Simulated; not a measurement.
# A hypothetical structure for AgRuS2

Starting from a made-up structure for AgRuS2, the aim is the relaxed cell, its shortest contacts and, where a second run follows, its electronic structure.

Method: DFT, PBE, plane-wave PAW, files of the set soft_1, scalar-relativistic, no spin, cell and ions relaxed at zero pressure; PAW set soft_1, in the first sound run; inputs show where later runs differ.

### 1. Set-up

It takes space group P2/m (No. 10, monoclinic). The conventional cell has a = 7.444 Å, b = 3.561 Å, c = 7.490 Å, α = 90.00°, β = 117.73°, γ = 90.00°. Nearest to Ag lie 2 S at 2.64 Å. Nearest to Ag lie 2 S at 2.49 Å. Nearest to Ru lie 4 S at 2.37 Å. Ru has 6 S at 2.34 to 2.37 Å nearest. Nearest to S lie 3 Ru at 2.34 to 2.37 Å. Nearest to S lie 2 Ru at 2.37 Å and 2 Ag at 2.49 to 2.64 Å. Farther neighbours and most contacts between anions are not listed.

### 2. Relaxing cell and atoms

The guessed cell has no reason to be at equilibrium. It is relaxed with the atoms, within the space group of the guess.

input.yaml

```yaml
crystal:
  lattice:
    - [7.444, 0.0, 0.0]
    - [0.0, 3.561, 0.0]
    - [-3.485138742, 0.0, 6.629774351]
  atoms:
    - { symbol: Ag, position: [0.5, 0.0, 0.5] }
    - { symbol: Ag, position: [0.0, 0.0, 0.5] }
    - { symbol: Ru, position: [0.0, 0.0, 0.0] }
    - { symbol: Ru, position: [0.5, 0.5, 0.0] }
    - { symbol: S, position: [0.2348, 0.5, 0.0848] }
    - { symbol: S, position: [0.3606, 0.0, 0.7653] }
    - { symbol: S, position: [0.6394, 0.0, 0.2347] }
    - { symbol: S, position: [0.7652, 0.5, 0.9152] }
kpoints:
  mp_grid: { grid: [4, 8, 4] }
scf:
  occupations: { method: fermi_dirac, width: 0.05 }
hamiltonian:
  xc: pbe
  pseudopotentials: { kind: paw, paw: { folder: soft_1 } }
relax:
  f_tol: 0.015
  max_steps: 70
  cell: {}
output:
  forces: true
  stress: true
```

Started as:

```
> dft run input.yaml --threads 4 --pin off --max-ram 10240MiB --backend cpu --events-out ev --progress --plain --runs-dir out
```

Numbers of over 12 decimals in the logs are rounded to 6 here.

Output:

```text
Engine: dft, x86_64-unknown-linux-gnu
Pseudopotentials: kind: paw
Pseudopotential: Ag, paw, valence charge 19, recommended cutoff 420 eV (normal), soft_1/Ag.paw
Pseudopotential: Ru, paw, valence charge 16, recommended cutoff 420 eV (normal), soft_1/Ru.paw
Pseudopotential: S, paw, valence charge 6, recommended cutoff 420 eV (normal), soft_1/S.paw
Functional definition: PBE
  parameter kappa = 0.804
  parameter beta = 0.066725
  exchange = pbe_x(kappa = kappa, mu = beta*pi^2/3)
  correlation = pbe_c(beta = beta)
Crystal: 8 atoms, lattice volume = 175.743 Å³
Basis set: ecut = 420 eV, 3411 PW (Γ), exchange–correlation on 100×48×108 points (8 copies of the dense FFT grid, shifted against one another)
Bands: 57, of which v1, the nominal top of the filled ones, is band 47 counted from 1 (46 counted from 0)
Symmetry: 4 space group operations
Space group: P2/m (ITA 10), of the structure as read, at distance tolerance 5.6e-5 Å
k-points: 50 of 128
Non-local potential: Ag, projectors of the file, l = 0: 3, l = 1: 2, l = 2: 2, l = 3: 1
Non-local potential: Ru, projectors of the file, l = 0: 3, l = 1: 2, l = 2: 2, l = 3: 1
Non-local potential: S, projectors of the file, l = 0: 2, l = 1: 2, l = 2: 1
PAW form: soft (Blöchl's): semilocal exchange-correlation on the pseudo side does not see the compensation charge
PAW one-centre angular grid: Ag, 590 points (default); XC on 64 Gauss nodes
PAW one-centre angular grid: Ru, 590 points (default); XC on 64 Gauss nodes
PAW one-centre angular grid: S, 110 points (default); XC on 64 Gauss nodes
Initial density: superposition of atomic densities (chi_scale 0.1, normalization cell, long waves kept (reshape's long-wave potential 0.21 eV rms))
Initial wavefunctions: pseudopotential atomic-orbital guess
Functional: x = pbe(κ = 0.804, μ = 0.219515), c = pbe(β = 0.066725)
SCF iter   1: F=—  HF=-30548.944760 eV  |F-HF|=—  |Δ(HF+E_count)|=         —  Δρ=7.92e-2  dr2=2.00e1  ethr=3.10e-3  ⟨swp⟩=6.8  Hψ=11330  notcnv=0  defer=11
preconditioner: auto → LDOS  [metal: Δε(μ)=0.002 eV  Ē_g=7.759 eV  σ=0.050 eV  W_gap=0.01  n_scr=44 (ndim 8)  ℏωp=22.1 eV  f_vac=0.050  D(μ)=9.65/eV (n_scr^D=98)  β→1.0]
SCF iter   2: F=—  HF=-30547.209379 eV  |F-HF|=—  |Δ(HF+E_count)|=    1.74e0  Δρ=5.37e-2  dr2=4.92e0  ethr=3.10e-3  ⟨swp⟩=3.2  Hψ=6957  notcnv=0  defer=97
SCF iter   3: F=—  HF=-30546.658678 eV  |F-HF|=—  |Δ(HF+E_count)|=   5.51e-1  Δρ=2.35e-2  dr2=1.28e0  ethr=3.10e-3  ⟨swp⟩=2.8  Hψ=5978  notcnv=0  defer=104
SCF iter   4: F=—  HF=-30546.491265 eV  |F-HF|=—  |Δ(HF+E_count)|=   1.67e-1  Δρ=7.30e-3  dr2=1.73e-1  ethr=1.36e-3  ⟨swp⟩=2.0  Hψ=4605  notcnv=0  defer=103
SCF iter   5: F=—  HF=-30546.475005 eV  |F-HF|=—  |Δ(HF+E_count)|=   1.63e-2  Δρ=2.49e-3  dr2=1.37e-2  ethr=1.84e-4  ⟨swp⟩=2.2  Hψ=3426  notcnv=0  defer=103
SCF iter   6: F=—  HF=-30546.474641 eV  |F-HF|=—  |Δ(HF+E_count)|=   3.63e-4  Δρ=9.99e-4  dr2=1.94e-3  ethr=1.46e-5  ⟨swp⟩=2.2  Hψ=4528  notcnv=0  defer=103
SCF iter   7: F=—  HF=-30546.474600 eV  |F-HF|=—  |Δ(HF+E_count)|=   4.08e-5  Δρ=4.77e-4  dr2=4.97e-4  ethr=2.07e-6  ⟨swp⟩=2.3  Hψ=4027  notcnv=0  defer=103
SCF iter   8: F=—  HF=-30546.474567 eV  |F-HF|=—  |Δ(HF+E_count)|=   3.30e-5  Δρ=1.01e-4  dr2=1.94e-5  ethr=5.28e-7  ⟨swp⟩=1.0  Hψ=2756  notcnv=0  defer=103
SCF iter   9: F=—  HF=-30546.474687 eV  |F-HF|=—  |Δ(HF+E_count)|=   1.20e-4  Δρ=3.51e-5  dr2=3.04e-6  ethr=2.06e-8  ⟨swp⟩=2.2  Hψ=4143  notcnv=0  defer=103
SCF iter  10: F=—  HF=-30546.474687 eV  |F-HF|=—  |Δ(HF+E_count)|=   1.27e-7  Δρ=1.63e-5  dr2=7.18e-7  ethr=3.23e-9  ⟨swp⟩=2.2  Hψ=4300  notcnv=0  defer=103
SCF iter  11: F=-30546.474687 eV  HF=-30546.474687 eV  |F-HF|=2.45e-8  |Δ(HF+E_count)|=   2.15e-8  Δρ=4.75e-6  dr2=4.36e-8  ethr=1.06e-10  ⟨swp⟩=4.0  Hψ=10658  notcnv=0
SCF 1 converged in 11 iterations: F = -30546.474687 eV  dr2 = 4.36e-8
  greatest PAW one-centre occupation: 1.001 electrons in one spin orbital (limit 2), on the Ag atom at site 1 (counted from 0), in its partial waves of l = 0
relax step   1: F+E_penalty+E_count = -30546.47468732 eV  Δ(F+E_penalty+E_count) = +0.000e0 eV  max|allowed force component| = 9.739e-1 eV/Å  Δτ_max = 0.0000 Å  P = -4.938 GPa  Ω = 175.743 Å³  (11 SCF iters, dr2 threshold 1.00e-7 eV, accepted)
Crystal: 8 atoms, lattice volume = 165.399 Å³
Basis set: ecut = 420 eV, 3221 PW (Γ), exchange–correlation on 100×48×108 points (8 copies of the dense FFT grid, shifted against one another)
Initial density: handed on by an earlier stage of this run
Initial wavefunctions: those handed on with the density
iter 1 solved again at ethr=1.25e-4 eV; its pass at ethr=3.10e-3 eV (dr2=1.18e-1 eV) is discarded
SCF iter   1: F=—  HF=-30547.082970 eV  |F-HF|=—  |Δ(HF+E_count)|=         —  Δρ=9.81e-3  dr2=1.19e-1  ethr=1.25e-4  ⟨swp⟩=2.7  Hψ=14826  notcnv=0
preconditioner: auto → LDOS  [metal: Δε(μ)=0.012 eV  Ē_g=7.621 eV  σ=0.050 eV  W_gap=0.06  n_scr=40 (ndim 8)  ℏωp=22.7 eV  f_vac=0.046  D(μ)=7.69/eV (n_scr^D=70)  β→1.0]
SCF iter   2: F=—  HF=-30547.077650 eV  |F-HF|=—  |Δ(HF+E_count)|=   5.32e-3  Δρ=6.38e-3  dr2=4.37e-2  ethr=1.25e-4  ⟨swp⟩=2.1  Hψ=5503  notcnv=0
SCF iter   3: F=—  HF=-30547.066111 eV  |F-HF|=—  |Δ(HF+E_count)|=   1.15e-2  Δρ=1.76e-3  dr2=4.24e-3  ethr=4.65e-5  ⟨swp⟩=2.0  Hψ=5441  notcnv=0  defer=22
SCF iter   4: F=—  HF=-30547.065239 eV  |F-HF|=—  |Δ(HF+E_count)|=   8.72e-4  Δρ=5.92e-4  dr2=6.98e-4  ethr=4.51e-6  ⟨swp⟩=2.0  Hψ=4821  notcnv=0  defer=22
SCF iter   5: F=—  HF=-30547.065335 eV  |F-HF|=—  |Δ(HF+E_count)|=   9.59e-5  Δρ=2.64e-4  dr2=1.85e-4  ethr=7.42e-7  ⟨swp⟩=2.4  Hψ=4470  notcnv=0  defer=22
SCF iter   6: F=—  HF=-30547.065320 eV  |F-HF|=—  |Δ(HF+E_count)|=   1.49e-5  Δρ=1.05e-4  dr2=3.77e-5  ethr=1.97e-7  ⟨swp⟩=2.3  Hψ=4605  notcnv=0  defer=22
SCF iter   7: F=—  HF=-30547.065317 eV  |F-HF|=—  |Δ(HF+E_count)|=   2.56e-6  Δρ=2.97e-5  dr2=1.91e-6  ethr=4.01e-8  ⟨swp⟩=1.0  Hψ=2757  notcnv=0  defer=22
SCF iter   8: F=-30547.065318 eV  HF=-30547.065318 eV  |F-HF|=2.45e-8  |Δ(HF+E_count)|=   2.14e-7  Δρ=7.89e-6  dr2=5.57e-8  ethr=8.51e-10  ⟨swp⟩=4.8  Hψ=9629  notcnv=0
SCF 2 converged in 8 iterations: F = -30547.065318 eV  dr2 = 5.57e-8
relax step   2: F+E_penalty+E_count = -30547.06531765 eV  Δ(F+E_penalty+E_count) = -5.906e-1 eV  max|allowed force component| = 5.611e-1 eV/Å  Δτ_max = 0.1142 Å  P = -1.570 GPa  Ω = 165.399 Å³  energy of the carried Pulay correction = +4.405e-3 eV  (8 SCF iters, dr2 threshold 8.00e-7 eV, accepted)
Crystal: 8 atoms, lattice volume = 157.907 Å³
[...]
SCF iter   4: F=—  HF=-30547.247412 eV  |F-HF|=—  |Δ(HF+E_count)|=   1.03e-3  Δρ=6.39e-4  dr2=6.70e-4  ethr=5.51e-6  ⟨swp⟩=2.0  Hψ=5002  notcnv=0  defer=48
SCF iter   5: F=—  HF=-30547.247492 eV  |F-HF|=—  |Δ(HF+E_count)|=   8.01e-5  Δρ=2.74e-4  dr2=1.86e-4  ethr=7.13e-7  ⟨swp⟩=2.2  Hψ=4644  notcnv=0  defer=48
SCF iter   6: F=—  HF=-30547.247481 eV  |F-HF|=—  |Δ(HF+E_count)|=   1.13e-5  Δρ=6.55e-5  dr2=1.31e-5  ethr=1.97e-7  ⟨swp⟩=1.3  Hψ=2789  notcnv=0  defer=48
SCF iter   7: F=—  HF=-30547.247480 eV  |F-HF|=—  |Δ(HF+E_count)|=   5.98e-7  Δρ=2.07e-5  dr2=8.57e-7  ethr=1.40e-8  ⟨swp⟩=2.3  Hψ=3797  notcnv=0  defer=48
SCF iter   8: F=-30547.247481 eV  HF=-30547.247481 eV  |F-HF|=1.14e-8  |Δ(HF+E_count)|=   1.00e-7  Δρ=5.25e-6  dr2=4.86e-8  ethr=8.51e-10  ⟨swp⟩=4.2  Hψ=9115  notcnv=0
SCF 3 converged in 8 iterations: F = -30547.247481 eV  dr2 = 4.86e-8
  greatest PAW one-centre occupation: 1.001 electrons in one spin orbital (limit 2), on the Ag atom at site 0 (counted from 0), in its partial waves of l = 0
relax step   3: F+E_penalty+E_count = -30547.24748052 eV  Δ(F+E_penalty+E_count) = -1.822e-1 eV  max|allowed force component| = 5.875e-1 eV/Å  Δτ_max = 0.1695 Å  P = +1.691 GPa  Ω = 157.907 Å³  energy of the carried Pulay correction = +7.766e-3 eV  (8 SCF iters, dr2 threshold 8.00e-7 eV, accepted)
[...]
relax step   4: F+E_penalty+E_count = -30547.37116148 eV  Δ(F+E_penalty+E_count) = -1.237e-1 eV  max|allowed force component| = 7.967e-2 eV/Å  Δτ_max = 0.2000 Å  P = +0.099 GPa  Ω = 161.334 Å³  energy of the carried Pulay correction = +6.210e-3 eV  (6 SCF iters, dr2 threshold 8.00e-7 eV, accepted)
[...]
relax step   5: F+E_penalty+E_count = -30547.39787734 eV  Δ(F+E_penalty+E_count) = -2.672e-2 eV  max|allowed force component| = 1.860e-2 eV/Å  Δτ_max = 0.0679 Å  P = +0.045 GPa  Ω = 161.830 Å³  energy of the carried Pulay correction = +5.987e-3 eV  (6 SCF iters, dr2 threshold 8.00e-7 eV, accepted)
[...]
relax step   6: F+E_penalty+E_count = -30547.39872946 eV  Δ(F+E_penalty+E_count) = -8.521e-4 eV  max|allowed force component| = 4.298e-3 eV/Å  Δτ_max = 0.0178 Å  P = -0.007 GPa  Ω = 162.032 Å³  energy of the carried Pulay correction = +5.897e-3 eV  (5 SCF iters, dr2 threshold 1.20e-7 eV, accepted)
[...]
relax step   7: F+E_penalty+E_count = -30547.39882433 eV  Δ(F+E_penalty+E_count) = -9.487e-5 eV  max|allowed force component| = 1.797e-3 eV/Å  Δτ_max = 0.0035 Å  P = -0.010 GPa  Ω = 162.076 Å³  energy of the carried Pulay correction = +5.877e-3 eV  (6 SCF iters, dr2 threshold 1.01e-8 eV, accepted)
Basis set: ecut = 420 eV, 3163 PW (Γ), exchange–correlation on 108×48×100 points (8 copies of the dense FFT grid, shifted against one another)
Initial wavefunctions: pseudopotential atomic-orbital guess (no wavefunctions were taken with the density)
iter 1 solved again at ethr=5.32e-7 eV; its pass at ethr=3.10e-3 eV (dr2=5.00e-4 eV) is discarded
SCF iter   1: F=—  HF=-30547.394390 eV  |F-HF|=—  |Δ(HF+E_count)|=         —  Δρ=1.80e-4  dr2=6.79e-6  ethr=5.32e-7  ⟨swp⟩=4.0  Hψ=20391  notcnv=0
preconditioner: auto → LDOS  [metal: Δε(μ)=0.029 eV  Ē_g=7.761 eV  σ=0.050 eV  W_gap=0.14  n_scr=36 (ndim 8)  ℏωp=23.0 eV  f_vac=0.043  D(μ)=7.18/eV (n_scr^D=68)  β→1.0]
SCF iter   2: F=—  HF=-30547.394584 eV  |F-HF|=—  |Δ(HF+E_count)|=   1.94e-4  Δρ=7.39e-5  dr2=6.50e-6  ethr=7.22e-9  ⟨swp⟩=2.0  Hψ=5220  notcnv=0
SCF iter   3: F=—  HF=-30547.394582 eV  |F-HF|=—  |Δ(HF+E_count)|=   1.98e-6  Δρ=2.07e-5  dr2=5.55e-7  ethr=6.92e-9  ⟨swp⟩=2.0  Hψ=5156  notcnv=0
SCF iter   4: F=—  HF=-30547.394582 eV  |F-HF|=—  |Δ(HF+E_count)|=   2.77e-8  Δρ=4.01e-6  dr2=3.11e-8  ethr=5.90e-10  ⟨swp⟩=2.0  Hψ=4876  notcnv=0
SCF iter   5: F=—  HF=-30547.394582 eV  |F-HF|=—  |Δ(HF+E_count)|=   2.30e-9  Δρ=1.41e-6  dr2=4.25e-9  ethr=3.31e-11  ⟨swp⟩=2.0  Hψ=4699  notcnv=0
SCF iter   6: F=—  HF=-30547.394582 eV  |F-HF|=—  |Δ(HF+E_count)|=  5.28e-10  Δρ=6.34e-7  dr2=1.10e-9  ethr=4.52e-12  ⟨swp⟩=2.0  Hψ=4593  notcnv=0
SCF iter   7: F=—  HF=-30547.394582 eV  |F-HF|=—  |Δ(HF+E_count)|=  7.28e-11  Δρ=2.44e-7  dr2=9.59e-11  ethr=1.17e-12  ⟨swp⟩=1.1  Hψ=2854  notcnv=0
SCF iter   8: F=-30547.394582 eV  HF=-30547.394582 eV  |F-HF|=2.55e-11  |Δ(HF+E_count)|=  7.28e-12  Δρ=1.04e-7  dr2=3.60e-11  ethr=1.00e-12  ⟨swp⟩=4.1  Hψ=9100  notcnv=0
SCF 8 converged in 8 iterations: F = -30547.394582 eV  dr2 = 3.60e-11
relax step   8: F+E_penalty+E_count = -30547.39458188 eV  Δ(F+E_penalty+E_count) = +4.242e-3 eV  max|allowed force component| = 2.848e-3 eV/Å  Δτ_max = 0.0000 Å  P = -0.012 GPa  Ω = 162.076 Å³  stress off target by 4.08e-2 GPa  SCF on the basis re-selected at this cell (its energy is not comparable with the rows above)  (8 SCF iters)
basis re-selected at this cell: Δ(F+E_penalty+E_count) = +4.242e-3 eV, ΔP = -0.002 GPa vs the last step (what re-selecting the basis moved, of the pressure what is left beyond the Pulay correction that the steps carried, after the strain that the cell walked since its last selection, with what the two solves' SCF thresholds leave and, on support functions, any second-order correction that the steps lacked; it is no measure of the basis error at this ecutwfc). The dense FFT grid was sized anew with the basis: this SCF ran on 54×24×50 points, the steps before it on 50×24×54, so part of this shift can come from that change (see relax.cell in the input reference). [rest of the remark cut]
SCF converged after 8 iterations
Free energy (F): -30547.394582 eV
Harris-Foulkes:  -30547.394582 eV  (|F-HF|=2.55e-11)
Internal energy: -30547.334123 eV  (E = F + TS)
E sigma→0 (E₀):  -30547.364353 eV
Entropy (-TS):   -0.060459 eV (-7.557 meV/atom)
Fermi energy:    9.532204 eV
--- Per-component energies (eV) ---
  E_band       = -1189.575894
  E_kinetic    = 2279.639246
  E_local      = -10801.388694  (includes V_loc(G=0)·N_el)
  E_nonlocal   = 1030.349473
  E_hartree    = 4538.132179
  E_xc         = -1009.496440
  E_vxc        = -1157.635898  (∫ρ·V_xc dr)
  E_paw        = -17351.386448  (= ΣΔE_a)
  E_vpaw       = -1616.806262  (= ΣTr[D̂ρ^β])
  E_aug_tail   = 0.002049  (compensation charges beyond the density's cutoff)
  E_ewald      = -9233.185489
  E_smearing   = -0.060459  (= −TS)
  E_closure    = -0.000000  (closes the sum)
  Σ components = -30547.394582   (vs F -30547.394582, Δ=0.00e0)
--- Forces (eV/Å), atoms counted from 1 ---
  atom   1  Ag     0.00000000     0.00000000    -0.00000000
  atom   2  Ag     0.00000000     0.00000000     0.00000000
  atom   3  Ru     0.00000000     0.00000000     0.00000000
  atom   4  Ru     0.00000000     0.00000000     0.00000000
  atom   5  S      0.00206677    -0.00000000    -0.00015837
  atom   6  S      0.00052652     0.00000000    -0.00284818
  atom   7  S     -0.00052652    -0.00000000     0.00284818
  atom   8  S     -0.00206677     0.00000000     0.00015837
  max |Σ_I F_I| component: 5.96e-19 eV/Å
--- Stress (GPa, compression-positive) ---
        0.016134      -0.000000      -0.008848
       -0.000000      -0.040814       0.000000
       -0.008848       0.000000      -0.011647
  P = ⅓ Tr σ = -0.0121 GPa (-0.121 kbar)
--- Relaxed structure (7 steps of the walk, 7 accepted, 1 SCFs on fresh bases) ---
  F+E_penalty+E_count = -30547.39458188 eV   max|allowed force component| = 2.848e-3 eV/Å   (the final SCF, on the basis selected at the relaxed cell)
  cell:  # Å, volume = 162.0764 Å³
    - [7.597775, 0, -0.140014]
    - [0, 3.471089, 0]
    - [-3.681833, 0, 6.213497]
  atoms:
    - { symbol: Ag, position: [0.500000, 0, 0.500000] }
    - { symbol: Ag, position: [-2.7755575615628914e-17, 0, 0.500000] }
    - { symbol: Ru, position: [-2.7998425094490397e-19, 0, -2.6165648846180544e-19] }
    - { symbol: Ru, position: [0.5, 0.500000, -1.734723475976807e-18] }
    - { symbol: S, position: [0.196188, 0.500000, 0.000194215] }
    - { symbol: S, position: [0.366288, 0, 0.732753] }
    - { symbol: S, position: [0.633712, 0, 0.267247] }
    - { symbol: S, position: [0.803812, 0.500000, 0.999806] }
```

Wall time 15 s (4 threads of AMD EPYC 9R45 (Zen 5), shared host); peak memory 0.91 GiB.

Relaxation path:

```tsv
step	energy less that of the first step (eV)	largest force component (eV/Å)	pressure (GPa)	volume (Å³)
1	0.0000	0.9739	-4.94	175.74
2	-0.5906	0.5611	-1.57	165.40
3	-0.7728	0.5875	1.69	157.91
4	-0.8965	0.0797	0.10	161.33
5	-0.9232	0.0186	0.05	161.83
6	-0.9240	0.0043	-0.01	162.03
7	-0.9241	0.0018	-0.01	162.08
8*	-0.9199	0.0028	-0.01	162.08
```

Relaxation steps marked * repeat the geometry before them on a plane-wave basis chosen anew for their cell, so energy and pressure can jump there.

The run keeps the 4 symmetry operations that it works with, so distortions that break them were not tested.

```tsv
cell as run	before	after	change
a (Å)	7.444	7.599	+2.1 %
b (Å)	3.561	3.471	-2.5 %
c (Å)	7.490	7.222	-3.6 %
β (°)	117.73	121.70	+3.4 %
volume (Å³/atom)	21.97	20.26	-7.8 %
```

The atoms that moved most (Å, as changes of fractional coordinates times the final cell):

```tsv
atom	dx	dy	dz	length
S5	0.018	0.000	-0.520	0.521
S8	-0.018	0.000	0.520	0.521
S6	0.163	0.000	-0.203	0.260
S7	-0.163	0.000	0.203	0.260
```

This step gave:

```yaml
free_energy: -30547.3946 eV
energy_at_zero_smearing: -30547.3644 eV
smearing_term_ts: 0.06046 eV
fermi_energy: 9.532 eV
electrons: 94
symmetry_operations: 4
pressure: -0.01211 GPa
```

Shortest distances by pair of elements, guess and relaxed (not always the same contact):

```tsv
pair	guess (Å)	relaxed (Å)
Ru–S	2.338	2.287
Ag–S	2.488	2.378
S–S	3.115	2.980
Ag–Ag	3.561	3.471
Ru–Ru	3.561	3.471
```

The relaxation ends with a largest force component of 0.0028 eV/Å and a pressure of -0.01 GPa.

(Continued in part 2 of 2.)

[Logs are printed without paths, hosts, clocks, repeated set-up lines and the standing remarks that a program may print on its own settings, such as how far it seeks lower states.]

[Hosts, paths, dates, database ids (printed as entryN), source tags and the programs' standing remarks are cut or masked in the printed files.]
